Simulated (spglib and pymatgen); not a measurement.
An unreduced description of a crystal follows.

```
CELL_PARAMETERS angstrom
     -5.55368     0.00000     0.00000
     -5.51009     0.00000     7.92344
      0.00000     5.75082     0.00000
ATOMIC_POSITIONS crystal
  La 0.74770 0.62675 0.66327
  La 0.22146 0.12647 0.55225
  La 0.74770 0.12675 0.05225
  La 0.22146 0.62647 0.16327
  Ni 0.48458 0.87661 0.10776
  Ni 0.48458 0.37661 0.60776
  O  0.23412 0.42093 0.90780
  O  0.83542 0.82734 0.89939
  O  0.73504 0.33229 0.30772
  O  0.23412 0.92093 0.80772
  O  0.32023 0.12985 0.13054
  O  0.13374 0.42588 0.39939
  O  0.32023 0.62985 0.58498
  O  0.83542 0.32734 0.81613
  O  0.64893 0.12337 0.63054
  O  0.13374 0.92588 0.31613
  O  0.73504 0.83229 0.40780
  O  0.64893 0.62337 0.08498
  Ru 0.98458 0.37661 0.10776
  Ru 0.98458 0.87661 0.60776
```

Question: What is the symmetry of this crystal? Give space group, standard cell and sites.

Answer: Monoclinic, point group 2/m, Pearson symbol mP20; the primitive cell holds 20 atoms. Sites, in one of the equivalent choices of origin:

Space group P2₁/c (No. 14); a = 5.554 Å, b = 5.751 Å, c = 9.651 Å, α = γ = 90.00°, β = 124.82°

| atom | site | symmetry | x | y | z |
|---|---|---|---|---|---|
| La | 4e | 1 | 0.2369 | 0.9445 | 0.2501 |
| Ni | 2b | -1 | 0.5000 | 0.5000 | 0.5000 |
| Ru | 2c | -1 | 0.0000 | 0.0000 | 0.5000 |
| O | 4e | 1 | 0.6643 | 0.0228 | 0.2532 |
| O | 4e | 1 | 0.8508 | 0.2084 | 0.0493 |
| O | 4e | 1 | 0.2495 | 0.2000 | 0.4557 |

The structure is the DFT-relaxed one (GGA, GGA+U or r2SCAN) of Materials Project entry mp-19176. Worked out with spglib and pymatgen to 0.01 Å.
